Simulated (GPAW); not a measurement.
# 1T-TiSeTe monolayer in an electric field

How does 1T-TiSeTe monolayer screen a perpendicular field?

Calculated with GPAW 26.7.0; GPAW, PAW setups; layer in a repeated cell with vacuum, relaxation of atoms and in-plane cell, in the first sound run; inputs show where later runs differ.

### 1. Set-up

The cell holds 3 atoms: 1 Te, 1 Ti and 1 Se. Cell: a = 3.645 Å, b = 3.645 Å, c = 21.534 Å, α = 90.0°, β = 90.0°, γ = 120.0°. Vacuum lies along c.

### 2. Relaxation

The atoms are relaxed first, since the surface dipole, and with it the work function, follows the positions of the outer layers.

Input file run.py:

```python
import json
import numpy as np
from ase import Atoms
from ase.filters import FrechetCellFilter
from ase.optimize import BFGS
from gpaw import GPAW, PW

slab = Atoms(
    ['Te', 'Ti', 'Se'],
    positions=[
        [1.82250, 1.05222, 9.00000],
        [0.00000, 0.00000, 10.90707],
        [-0.00000, 2.10444, 12.53401]],
    cell=[[3.645, 0.0, 0.0], [-1.8225, 3.15666, 0.0], [0.0, 0.0, 21.534]],
    pbc=[True, True, True])

slab.calc = GPAW(mode=PW(600), xc='PBE', kpts={'size': (9, 9, 1), 'gamma': True},
                 occupations={'name': 'fermi-dirac', 'width': 0.05}, nbands='160%',
                 convergence={'density': 1e-05}, maxiter=200,
                 symmetry={'tolerance': 1e-3}, txt='slab.txt')
result = {}
# The in-plane cell is free; stress needs a cell that repeats along all three vectors
path = []
opt = BFGS(FrechetCellFilter(slab, mask=[1, 1, 0, 0, 0, 1]), maxstep=0.2)
opt.attach(lambda: path.append((slab.get_potential_energy(), slab.positions.tolist(), slab.get_forces().tolist())))
result['relaxed'] = bool(opt.run(fmax=0.02, steps=45))
result['path'] = path
result['cell'] = slab.cell.tolist()
print('in-plane lattice', slab.cell.cellpar().round(4)[[0, 1, 5]])
energy = slab.get_potential_energy()
fermi = slab.calc.get_fermi_level()
v = slab.calc.get_electrostatic_potential().mean((0, 1)) - fermi
n = slab.calc.get_pseudo_density().mean((0, 1))
L = slab.cell[2, 2]
z = np.arange(len(v)) * L / len(v)
low, high = slab.positions[:, 2].min(), slab.positions[:, 2].max()
below, above = np.interp([low - 6.8, high + 6.8], z, v)
slopes = [np.interp(x, z, np.gradient(v, z)) for x in (low - 6.8, high + 6.8)]
eps = np.array([[slab.calc.get_eigenvalues(k, s) for k in range(len(slab.calc.get_ibz_k_points()))]
                for s in range(slab.calc.get_number_of_spins())]) - fermi
top, bottom = eps[eps < 0].max(), eps[eps > 0].min()
dipole = slab.get_dipole_moment()[2]
print(f'energy {energy:.4f} eV, Fermi level {fermi:.4f} eV, dipole {dipole:.5f} e A')
print(f'potential 6.8 A off the faces, from the Fermi level: lower {below:.4f} eV, upper {above:.4f} eV')
print(f'slope of the potential there: lower {slopes[0]:.5f}, upper {slopes[1]:.5f} eV/A')
print(f'nearest levels on the mesh: {top:.4f} and {bottom:.4f} eV')
print('magnetic moment', round(slab.get_magnetic_moment(), 3))
result.update(energy=energy, fermi=fermi, dipole=dipole, below=below, above=above, slopes=slopes, edges=[top, bottom],
              z=z.tolist(), v=v.tolist(), n=n.tolist(), positions=slab.positions.tolist(),
              forces=slab.get_forces(apply_constraint=False).tolist(), moments=slab.get_magnetic_moments().tolist())
json.dump(result, open('result.json', 'w'))
```

The run is started by

```
> OMP_NUM_THREADS=1 OPENBLAS_NUM_THREADS=1 python run.py
```

The log of the run:

```text
Step          Energy          fmax
BFGS:    0      -15.969355        1.435453
BFGS:    1      -16.018262        1.208506
BFGS:    2      -16.112155        0.470216
BFGS:    3      -16.119248        0.269329
BFGS:    4      -16.121503        0.212501
BFGS:    5      -16.126430        0.115176
BFGS:    6      -16.127239        0.113549
BFGS:    7      -16.131683        0.059763
BFGS:    8      -16.132665        0.025042
BFGS:    9      -16.132841        0.003918
in-plane lattice [  3.64   3.64 120.  ]
energy -16.1260 eV, Fermi level -1.5486 eV, dipole -0.01753 e A
potential 6.8 A off the faces, from the Fermi level: lower 4.9093 eV, upper 4.9682 eV
slope of the potential there: lower -0.01263, upper -0.01273 eV/A
nearest levels on the mesh: -0.0325 and 0.0035 eV
magnetic moment 0.0
```

Run time: 5.9 min. Hardware: 1 thread of Arm Neoverse V2, shared host; peak memory 0.37 GiB.

Numbers from this step:

```
dipole along the normal                    : -0.01753 e·Å
levels nearest the Fermi level on the mesh : -0.03247, 0.003505 eV from the Fermi level
```

Electrostatic potential energy of an electron (without an applied field's), less the Fermi level, planar mean against z:

| z (Å) | electrostatic potential energy of an electron (without an applied field's), less the Fermi level, planar mean (eV) |
| --- | --- |
| 0 | 4.94 |
| 1 | 4.93 |
| 2 | 4.91 |
| 3 | 4.90 |
| 4 | 4.89 |
| 5 | 4.87 |
| 6 | 4.85 |
| 7 | 4.68 |
| 8 | 2.00 |
| 9 | -18.4 |
| 10 | -3.06 |
| 11 | -12.5 |
| 12 | -9.74 |
| 13 | -1.78 |
| 14 | 4.69 |
| 15 | 5.01 |
| 16 | 5.01 |
| 17 | 5.00 |
| 18 | 4.98 |
| 19 | 4.97 |
| 20 | 4.96 |
| 21 | 4.95 |

The pseudo valence density, planar mean oscillates, so the rows of the table below give means over windows of 1 Å about each position, cut where the curve ends. Its maxima inside the range that stand out by 2 % of the span (Å: e/Å³): 8.6: 0.283, 9.6: 0.331, 11.0: 1.07, 12.7: 0.327. Its minima: 9.1: 0.103, 10.2: 0.281, 12.4: 0.192.

Pseudo valence density, planar mean against z; means over each step:

```csv
z (Å),"pseudo valence density, planar mean (e/Å³)"
5,3.7e-5
6,6.3e-4
7,0.0107
8,0.130
9,0.201
10,0.327
11,0.821
12,0.352
13,0.223
14,0.0262
15,0.00123
16,5.8e-5
```

The relaxation lowered the energy of the cell by 0.161 eV (energies extrapolated to zero smearing; the optimiser's log prints free energies). The largest force left on a free atom is 0.0039 eV/Å.

### 3. The slab's potential

With the geometry fixed, the planar mean of the potential gives the vacuum level on each side.

This step: GPAW, PAW setups; slab in vacuum (GPAW 26.7.0).

The cell differs from the one that the last finished run ended in (c 21.534 → 21.285 Å).

Edit run.py of step 2 so:

```diff
@@ -3,4 +3,2 @@
 from ase import Atoms
-from ase.filters import FrechetCellFilter
-from ase.optimize import BFGS
 from gpaw import GPAW, PW
@@ -10,21 +8,14 @@
     positions=[
-        [1.82250, 1.05222, 9.00000],
-        [0.00000, 0.00000, 10.90707],
-        [-0.00000, 2.10444, 12.53401]],
-    cell=[[3.645, 0.0, 0.0], [-1.8225, 3.15666, 0.0], [0.0, 0.0, 21.534]],
-    pbc=[True, True, True])
+        [1.81999, 1.05077, 9.00000],
+        [0.00000, -0.00000, 10.85767],
+        [0.00000, 2.10155, 12.28555]],
+    cell=[[3.63999, 0.0, 0.0], [-1.81999, 3.15232, 0.0], [0.0, 0.0, 21.2855]],
+    pbc=[True, True, False])
 
-slab.calc = GPAW(mode=PW(600), xc='PBE', kpts={'size': (9, 9, 1), 'gamma': True},
+slab.calc = GPAW(mode=PW(400), xc='PBE', kpts={'size': (9, 9, 1), 'gamma': True},
                  occupations={'name': 'fermi-dirac', 'width': 0.05}, nbands='160%',
                  convergence={'density': 1e-05}, maxiter=200,
+                 poissonsolver={'dipolelayer': 'xy'},
                  symmetry={'tolerance': 1e-3}, txt='slab.txt')
 result = {}
-# The in-plane cell is free; stress needs a cell that repeats along all three vectors
-path = []
-opt = BFGS(FrechetCellFilter(slab, mask=[1, 1, 0, 0, 0, 1]), maxstep=0.2)
-opt.attach(lambda: path.append((slab.get_potential_energy(), slab.positions.tolist(), slab.get_forces().tolist())))
-result['relaxed'] = bool(opt.run(fmax=0.02, steps=45))
-result['path'] = path
-result['cell'] = slab.cell.tolist()
-print('in-plane lattice', slab.cell.cellpar().round(4)[[0, 1, 5]])
 energy = slab.get_potential_energy()
```

The log of the run:

```text
energy -16.0482 eV, Fermi level -1.5079 eV, dipole -0.01303 e A
potential 6.8 A off the faces, from the Fermi level: lower 4.8376 eV, upper 5.0402 eV
slope of the potential there: lower 0.00002, upper 0.00001 eV/A
nearest levels on the mesh: -0.0321 and 0.0028 eV
magnetic moment 0.0
```

The job ended after 24 s (1 thread; peak memory 0.2 GiB).

This step gave:

* dipole along the normal: -0.01303 e·Å
* levels nearest the Fermi level on the mesh: -0.03209, 0.002796 eV from the Fermi level
* upper work function: 5.040 eV
* lower work function: 4.838 eV

Electrostatic potential energy of an electron (without an applied field's), less the Fermi level, planar mean against z:

| z (Å) | electrostatic potential energy of an electron (without an applied field's), less the Fermi level, planar mean (eV) |
| --- | --- |
| 0 | 4.94 |
| 1 | 4.84 |
| 2 | 4.84 |
| 3 | 4.84 |
| 4 | 4.84 |
| 5 | 4.84 |
| 6 | 4.82 |
| 7 | 4.61 |
| 8 | 1.11 |
| 9 | -19.0 |
| 10 | -2.83 |
| 11 | -11.8 |
| 12 | -12.1 |
| 13 | -0.126 |
| 14 | 4.79 |
| 15 | 5.03 |
| 16 | 5.04 |
| 17 | 5.04 |
| 18 | 5.04 |
| 19 | 5.04 |
| 20 | 5.04 |
| 21 | 5.02 |

Table of pseudo valence density, planar mean by z:

z (Å), pseudo valence density, planar mean (e/Å³) and a bar:
```
      5.0       0.00 
      5.5       0.00 
      6.0       0.00 
      6.5       0.00 
      7.0       0.01 
      7.5       0.04 #
      8.0       0.14 ####
      8.5       0.28 #########
      9.0       0.12 ####
      9.5       0.31 ##########
     10.0       0.28 #########
     10.5       0.66 ####################
     11.0       0.97 ##############################
     11.5       0.44 ##############
     12.0       0.34 ###########
     12.5       0.28 #########
     13.0       0.22 #######
     13.5       0.06 ##
     14.0       0.01 
     14.5       0.00 
     15.0       0.00 
     15.5       0.00 
     16.0       0.00
```

The potential is flat to 2.4e-5 eV/Å where it is read, so the vacuum is wide enough.

### 4. In a field

A uniform field along the normal polarises the slab; the atoms stay fixed, so this is the electronic response alone.

Edit run.py of step 3 so:

```diff
@@ -4,2 +4,3 @@
 from gpaw import GPAW, PW
+from gpaw.external import ConstantElectricField
 
@@ -18,2 +19,3 @@
                  poissonsolver={'dipolelayer': 'xy'},
+                 external=ConstantElectricField(-0.2, [0, 0, 1]),
                  symmetry={'tolerance': 1e-3}, txt='slab.txt')
```

The log of the run:

```text
energy -16.0580 eV, Fermi level -1.4946 eV, dipole -0.08493 e A
potential 6.8 A off the faces, from the Fermi level: lower 4.2497 eV, upper 5.5889 eV
slope of the potential there: lower 0.00003, upper 0.00001 eV/A
nearest levels on the mesh: -0.0350 and 0.0067 eV
magnetic moment 0.0
```

The job ended after 78 s (1 thread; peak memory 0.29 GiB).

This step gave:

| Quantity | Value |
| --- | --- |
| dipole along the normal | -0.08493 e·Å |
| levels nearest the Fermi level on the mesh | -0.03496, 0.006710 eV from the Fermi level |
| potential below the slab, the applied field's own ramp left out | 4.250 eV from the Fermi level |
| potential above the slab, the applied field's own ramp left out | 5.589 eV from the Fermi level |

Table of electrostatic potential energy of an electron (without an applied field's), less the Fermi level, planar mean by z:

| z (Å) | electrostatic potential energy of an electron (without an applied field's), less the Fermi level, planar mean (eV) |
| --- | --- |
| 0.0 | 4.92 |
| 0.5 | 4.25 |
| 1.0 | 4.25 |
| 1.5 | 4.25 |
| 2.0 | 4.25 |
| 2.5 | 4.25 |
| 3.0 | 4.25 |
| 3.5 | 4.25 |
| 4.0 | 4.25 |
| 4.5 | 4.25 |
| 5.0 | 4.25 |
| 5.5 | 4.25 |
| 6.0 | 4.24 |
| 6.5 | 4.20 |
| 7.0 | 4.04 |
| 7.5 | 3.36 |
| 8.0 | 0.616 |
| 8.5 | -8.62 |
| 9.0 | -19.3 |
| 9.5 | -9.35 |
| 10.0 | -2.95 |
| 10.5 | -8.29 |
| 11.0 | -11.7 |
| 11.5 | -5.67 |
| 12.0 | -11.8 |
| 12.5 | -12.2 |
| 13.0 | 0.318 |
| 13.5 | 4.38 |
| 14.0 | 5.32 |
| 14.5 | 5.53 |
| 15.0 | 5.58 |
| 15.5 | 5.59 |
| 16.0 | 5.59 |
| 16.5 | 5.59 |
| 17.0 | 5.59 |
| 17.5 | 5.59 |
| 18.0 | 5.59 |
| 18.5 | 5.59 |
| 19.0 | 5.59 |
| 19.5 | 5.59 |
| 20.0 | 5.59 |
| 20.5 | 5.59 |
| 21.0 | 5.43 |

The dipole is now -0.0849 e Å, against -0.013 in the run without a field.

### 5. In a field

Edit run.py of step 4 so:

```diff
@@ -19,3 +19,3 @@
                  poissonsolver={'dipolelayer': 'xy'},
-                 external=ConstantElectricField(-0.2, [0, 0, 1]),
+                 external=ConstantElectricField(-0.1, [0, 0, 1]),
                  symmetry={'tolerance': 1e-3}, txt='slab.txt')
```

The log of the run:

```text
energy -16.0513 eV, Fermi level -1.5008 eV, dipole -0.04890 e A
potential 6.8 A off the faces, from the Fermi level: lower 4.5429 eV, upper 5.3139 eV
slope of the potential there: lower 0.00003, upper 0.00001 eV/A
nearest levels on the mesh: -0.0335 and 0.0048 eV
magnetic moment 0.0
```

The job ended after 78 s (1 thread; peak memory 0.29 GiB).

This step gave:

| Quantity | Value |
| --- | --- |
| dipole along the normal | -0.04890 e·Å |
| levels nearest the Fermi level on the mesh | -0.03353, 0.004755 eV from the Fermi level |
| potential below the slab, the applied field's own ramp left out | 4.543 eV from the Fermi level |
| potential above the slab, the applied field's own ramp left out | 5.314 eV from the Fermi level |

Table of electrostatic potential energy of an electron (without an applied field's), less the Fermi level, planar mean by z:

```csv
z (Å),"electrostatic potential energy of an electron (without an applied field's), less the Fermi level, planar mean (eV)"
0.0,4.93
0.5,4.54
1.0,4.54
1.5,4.54
2.0,4.54
2.5,4.54
3.0,4.54
3.5,4.54
4.0,4.54
4.5,4.54
5.0,4.54
5.5,4.54
6.0,4.53
6.5,4.49
7.0,4.32
7.5,3.63
8.0,0.861
8.5,-8.41
9.0,-19.2
9.5,-9.24
10.0,-2.89
10.5,-8.28
11.0,-11.8
11.5,-5.76
12.0,-12.0
12.5,-12.4
13.0,0.0956
13.5,4.13
14.0,5.05
14.5,5.26
15.0,5.30
15.5,5.31
16.0,5.31
16.5,5.31
17.0,5.31
17.5,5.31
18.0,5.31
18.5,5.31
19.0,5.31
19.5,5.31
20.0,5.31
20.5,5.31
21.0,5.22
```

The dipole is now -0.0489 e Å, against -0.013 in the run without a field.

### 6. In a field

Edit run.py of step 5 so:

```diff
@@ -19,3 +19,3 @@
                  poissonsolver={'dipolelayer': 'xy'},
-                 external=ConstantElectricField(-0.1, [0, 0, 1]),
+                 external=ConstantElectricField(-0.05, [0, 0, 1]),
                  symmetry={'tolerance': 1e-3}, txt='slab.txt')
```

The log of the run:

```text
energy -16.0493 eV, Fermi level -1.5043 eV, dipole -0.03087 e A
potential 6.8 A off the faces, from the Fermi level: lower 4.6901 eV, upper 5.1769 eV
slope of the potential there: lower 0.00003, upper 0.00001 eV/A
nearest levels on the mesh: -0.0328 and 0.0038 eV
magnetic moment 0.0
```

Run time: 82 s. Hardware: 1 thread; peak memory 0.29 GiB.

Electrostatic potential energy of an electron (without an applied field's), less the Fermi level, planar mean against z:

z (Å), electrostatic potential energy of an electron (without an applied field's), less the Fermi level, planar mean (eV) and a bar from the least value:
```
      0.0        4.9 ##############################
      0.5        4.7 #############################
      1.0        4.7 #############################
      1.5        4.7 #############################
      2.0        4.7 #############################
      2.5        4.7 #############################
      3.0        4.7 #############################
      3.5        4.7 #############################
      4.0        4.7 #############################
      4.5        4.7 #############################
      5.0        4.7 #############################
      5.5        4.7 #############################
      6.0        4.7 #############################
      6.5        4.6 #############################
      7.0        4.5 #############################
      7.5        3.8 ############################
      8.0        1.0 #########################
      8.5       -8.3 #############
      9.0      -19.1 
      9.5       -9.2 ############
     10.0       -2.9 ####################
     10.5       -8.3 #############
     11.0      -11.8 #########
     11.5       -5.8 ################
     12.0      -12.0 #########
     12.5      -12.5 ########
     13.0        0.0 ########################
     13.5        4.0 #############################
     14.0        4.9 ##############################
     14.5        5.1 ##############################
     15.0        5.2 ##############################
     15.5        5.2 ##############################
     16.0        5.2 ##############################
     16.5        5.2 ##############################
     17.0        5.2 ##############################
     17.5        5.2 ##############################
     18.0        5.2 ##############################
     18.5        5.2 ##############################
     19.0        5.2 ##############################
     19.5        5.2 ##############################
     20.0        5.2 ##############################
     20.5        5.2 ##############################
     21.0        5.1 ##############################
```

### 7. In a field

Edit run.py of step 6 so:

```diff
@@ -19,3 +19,3 @@
                  poissonsolver={'dipolelayer': 'xy'},
-                 external=ConstantElectricField(-0.05, [0, 0, 1]),
+                 external=ConstantElectricField(0.05, [0, 0, 1]),
                  symmetry={'tolerance': 1e-3}, txt='slab.txt')
```

The log of the run:

```text
energy -16.0481 eV, Fermi level -1.5118 eV, dipole 0.00518 e A
potential 6.8 A off the faces, from the Fermi level: lower 4.9856 eV, upper 4.9037 eV
slope of the potential there: lower 0.00002, upper 0.00000 eV/A
nearest levels on the mesh: -0.0313 and 0.0018 eV
magnetic moment 0.0
```

Elapsed: 86 s, on 1 thread; peak memory 0.29 GiB.

The electrostatic potential energy of an electron (without an applied field's), less the Fermi level, planar mean by z:

z (Å), electrostatic potential energy of an electron (without an applied field's), less the Fermi level, planar mean (eV) and a bar from the least value:
```
      0.0        4.9 ##############################
      0.5        5.0 ##############################
      1.0        5.0 ##############################
      1.5        5.0 ##############################
      2.0        5.0 ##############################
      2.5        5.0 ##############################
      3.0        5.0 ##############################
      3.5        5.0 ##############################
      4.0        5.0 ##############################
      4.5        5.0 ##############################
      5.0        5.0 ##############################
      5.5        5.0 ##############################
      6.0        5.0 ##############################
      6.5        4.9 ##############################
      7.0        4.8 ##############################
      7.5        4.0 #############################
      8.0        1.2 #########################
      8.5       -8.1 ##############
      9.0      -18.9 
      9.5       -9.1 ############
     10.0       -2.8 ####################
     10.5       -8.3 #############
     11.0      -11.8 #########
     11.5       -5.9 ################
     12.0      -12.2 #########
     12.5      -12.7 ########
     13.0       -0.2 #######################
     13.5        3.8 ############################
     14.0        4.7 ##############################
     14.5        4.9 ##############################
     15.0        4.9 ##############################
     15.5        4.9 ##############################
     16.0        4.9 ##############################
     16.5        4.9 ##############################
     17.0        4.9 ##############################
     17.5        4.9 ##############################
     18.0        4.9 ##############################
     18.5        4.9 ##############################
     19.0        4.9 ##############################
     19.5        4.9 ##############################
     20.0        4.9 ##############################
     20.5        4.9 ##############################
     21.0        4.9 ##############################
```

### 8. In a field

Edit run.py of step 7 so:

```diff
@@ -19,3 +19,3 @@
                  poissonsolver={'dipolelayer': 'xy'},
-                 external=ConstantElectricField(0.05, [0, 0, 1]),
+                 external=ConstantElectricField(0.1, [0, 0, 1]),
                  symmetry={'tolerance': 1e-3}, txt='slab.txt')
```

The log of the run:

```text
energy -16.0488 eV, Fermi level -1.5160 eV, dipole 0.02322 e A
potential 6.8 A off the faces, from the Fermi level: lower 5.1339 eV, upper 4.7676 eV
slope of the potential there: lower 0.00002, upper 0.00000 eV/A
nearest levels on the mesh: -0.0306 and 0.0008 eV
magnetic moment 0.0
```

Run time: 78 s. Hardware: 1 thread; peak memory 0.29 GiB.

The dipole is now 0.0232 e Å, against -0.013 in the run without a field.

(Part 1 of 2 ends here.)

[Logs are printed without paths, hosts, clocks, repeated set-up lines and the standing remarks that a program may print on its own settings, such as how far it seeks lower states.]

[Hosts, paths, dates, database ids (printed as entryN), source tags and the programs' standing remarks are cut or masked in the printed files.]
